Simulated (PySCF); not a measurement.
Gas-phase reaction: GeO + 3 Cl ⇌ GeCl3 + O

Method: PySCF energies (xtb for GFN2) plus ideal-gas RRHO corrections (1 bar). † marks an energy on the PBE0/def2-TZVP geometry and frequencies; other levels use their own. CCSD(T) freezes the core. 6-31G* has spherical d functions here. Open shells (unrestricted): Cl (multiplicity 2, electronic degeneracy 6), GeCl3 (multiplicity 2), O (multiplicity 3, electronic degeneracy 9); the rest are closed-shell singlets. GFN2 has no spin-polarisation term. Spin-orbit splitting is ignored; it lowers the true energy and changes the entropy of Cl, O. Ge: all electrons, no relativistic terms. GeCl3: computed as isolated molecules; such fragments, hydroxides, amides, oligomers or adducts are transient or little studied in the gas. CCSD(T) isn't extrapolated to the basis-set limit. The harmonic model lacks anharmonicity and excited electronic states, which grow with temperature; levels with a mode under 35 cm⁻¹ are left out. Warning, large T1 diagnostic: GeO (CCSD(T)/def2-SVP†).

ΔH° and ΔS° at 298 K: CCSD(T)/def2-SVP† -284 kJ, -231 J/K; GFN2-xTB 31 kJ, -219 J/K; HF/6-31G* -373 kJ, -234 J/K.

Problem. With the heat capacities included, give log10 K (1 bar) at 500, 600, 1000, 1200, 2500 K from CCSD(T)/def2-SVP†, GFN2-xTB, HF/6-31G*.

Solution. 
```json
[
 {"T (K)": "500", "CCSD(T)/def2-SVP†": "17.6", "GFN2-xTB": "-14.6", "HF/6-31G*": "26.8"},
 {"T (K)": "600", "CCSD(T)/def2-SVP†": "12.7", "GFN2-xTB": "-14.0", "HF/6-31G*": "20.3"},
 {"T (K)": "1000", "CCSD(T)/def2-SVP†": "2.9", "GFN2-xTB": "-12.9", "HF/6-31G*": "7.4"},
 {"T (K)": "1200", "CCSD(T)/def2-SVP†": "0.5", "GFN2-xTB": "-12.6", "HF/6-31G*": "4.2"},
 {"T (K)": "2500", "CCSD(T)/def2-SVP†": "-5.8", "GFN2-xTB": "-11.7", "HF/6-31G*": "-4.1"}
]
```
